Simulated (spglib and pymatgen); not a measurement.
**Tb$_{3}$Sm in P6₃/mmc**

Space group P6₃/mmc (No. 194); a = b = 7.294 Å, c = 5.837 Å, α = β = 90.00°, γ = 120.00°

```
atom  site  symmetry       x       y       z
----  ----  --------  ------  ------  ------
Tb      6h       mm2  0.1657  0.3315  0.2500
Sm      2d      -6m2  0.6667  0.3333  0.2500
```

Question: Do the factor-group analysis of the Γ-point phonons.

Answer: Point group 6/mmm, 8 atoms in the primitive cell, 24 modes. Γ = A1g + A2g + 2B1g + E1g + 3E2g + 2A2u + B1u + B2u + 3E1u + E2u. Acoustic: A2u + E1u. IR active: A2u + 2E1u. Raman active: A1g + E1g + 3E2g. Silent: A2g + 2B1g + B1u + B2u + E2u. (Labels as in phonopy's character tables, standard setting.)

Coordinates from mp-1187319 of the Materials Project (computed, not measured). By spglib and pymatgen, symprec 0.01 Å.
